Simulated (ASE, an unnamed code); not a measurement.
Ta (bcc), cell Ta54, started from the crystal [in the CHGNet run: it stayed crystalline; mean temperature 1657 K (target 1640 K); density 15.85 g/cm³, volume +6 % from the start crystal's], 1640 K. 6 frames were taken from MD with the machine-learned potential CHGNet 0.3.0 (ASE) and computed both with PBE (unnamed code) and with the machine-learned potential CHGNet 0.3.0.

| Item | Value |
|---|---|
| plane-wave cutoff | 420 eV |
| k-points | one point, (1/4, 1/4, 1/4) |
| Fermi-Dirac width | 0.141 eV |
| spin | not polarised; no spin-orbit coupling |

The cell was prepared with CHGNet: settle: 800 steps of 3.0 fs, 1640 K, Langevin with a Berendsen-type barostat every 10 steps; hold: 300 steps, 1640 K, NVT (Langevin) at the mean cell. The single k-point off the zone centre breaks the cell's symmetry and adds a spurious shear stress. A crystal that survives a few picoseconds in a small periodic cell needn't be the stable phase at this temperature. On the run's last frame a denser k-mesh moved the forces by 0.080 eV/Å rms, the static pressure by 0.14 GPa and the free energy by 0 meV/atom, which is about how far such values are converged.

Question: Estimate the errors of the potential against DFT for these frames.

Answer: 
| Property | Value |
|---|---|
| rms force component in DFT | 1.36 eV/Å |
| rms force difference, CHGNet less DFT | 0.473 eV/Å |
| relative force difference | 35 % |
| slope of CHGNet against DFT forces | 0.70 |
| rms difference of relative energies | 10.9 meV/atom |
| spread of DFT energies over the frames | 27.3 meV/atom |
| static pressure, CHGNet less DFT | -2.19 GPa |
Forces are off by 35 % of their rms size. The potential was trained on another code's PBE and PBE+U relaxation paths of database crystals (MPtrj), so part of the difference is that of settings: a denser k-mesh moves the DFT forces of one frame by 0.080 eV/Å rms and its pressure by 0.14 GPa.
